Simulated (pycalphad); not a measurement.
All values are pycalphad results on the COST 507 light-alloy database (1999) (1 atm), not direct measurements. The data set is of 1999 and partly superseded. Phase fractions are per mole of atoms.

Question: Give the equilibrium state of Zn-61.02Sn (wt.%) at 252 °C.

Answer: liquid, fraction 0.609, with 85.2 Sn wt.%; hcp (Zn), fraction 0.391, with 0.17 Sn wt.%.

Question: Give the equilibrium state of Zn-61.02Sn (wt.%) at 77 °C.

Answer: hcp (Zn), fraction 0.536, with <0.01 Sn wt.%; bct (Sn), fraction 0.464, with 99.86 Sn wt.%.
